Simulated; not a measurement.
Consider BaTlBrCl2 (perovskite-derived) (P4/mmm).

```xyz
5
Lattice="5.7660 0.0000 0.0000 0.0000 5.7660 0.0000 0.0000 0.0000 6.1286" Properties=species:S:1:pos:R:3 pbc="T T T"
Tl    0.0000    0.0000    0.0000
Ba    2.8830    2.8830    3.0643
Cl    0.0000    2.8830    3.0643
Br    2.8830    2.8830    0.0000
Cl    2.8830    0.0000    3.0643
```

The structure was relaxed with PBEsol-D3(BJ). The runs that relaxed it are not among those shown. Spin-orbit coupling is left out unless a run names it. PAW set soft_2, made with PBE.

Gaps computed with an electronic-structure code without a self-energy: PBEsol 3.22 eV, r2SCAN 3.72 eV and HSE06 4.38 eV.

Q: What gap should G0W0 on PBEsol give (2×2×2 mesh, 608 empty bands, screening to 120 eV, default PAW files)?

About 5.25 eV: on its mesh the run moves the gap from 3.21 eV by +2.04 eV. Among the scalar-relativistic levels given, HSE06 is nearest (−0.87 eV). Bands and cutoff are finite, so the gap is not at the basis limit. The miss can reach some tenths of an eV and take either sign; the mesh is an error of its own. The 2×2×2 mesh is coarse for this cell (its supercell is 12 Å along the shortest edge). The RPA ε∞ on it, from the PBEsol start, is 3.11 and 3.19; such meshes misread the long-range screening, most where the gap is narrow. Where an edge is built on 6p states of lead, bismuth or thallium, scalar-relativistic gaps usually stand too wide, by a few tenths to over one eV. The many-body steps are scalar-relativistic: spin-orbit coupling is not in them.

Measured cost of this study's runs, whether or not they are used above (BaTlBrCl2, 5 atoms), all on 4 threads of Arm Neoverse V1, shared host:

| run | level | k-mesh | cutoff | empty bands | screening cutoff | frequencies | wall time |
| --- | --- | --- | --- | --- | --- | --- | --- |
| SCF and bands | PBEsol | 4×4×4 | 420 eV | – | – | – | 4.4 s |
| G0W0 | PBEsol | 2×2×2 | 420 eV | 608 | 120 eV | contour deformation | 91 s |
| SCF and bands | HSE06 | 4×4×2 | 420 eV | – | – | – | 56 s |
| SCF and bands | r2SCAN | 4×4×4 | 500 eV | – | – | – | 5.4 s |

[Paths, hosts, dates, memory and timing lines, banners, echoed tables and standing remarks are left out of the program output.]

[Logs are printed without paths, hosts, clocks, repeated set-up lines and the standing remarks that a program may print on its own settings, such as how far it seeks lower states.]

[Runs of the session that timed out or met a known fault of the program may be left out.]

[Cells called generated may have been cut or substituted from an entry of the Crystallography Open Database or the Materials Project.]

[Hosts, paths, dates, database ids (printed as entryN), source tags and the programs' standing remarks are cut or masked in the printed files.]
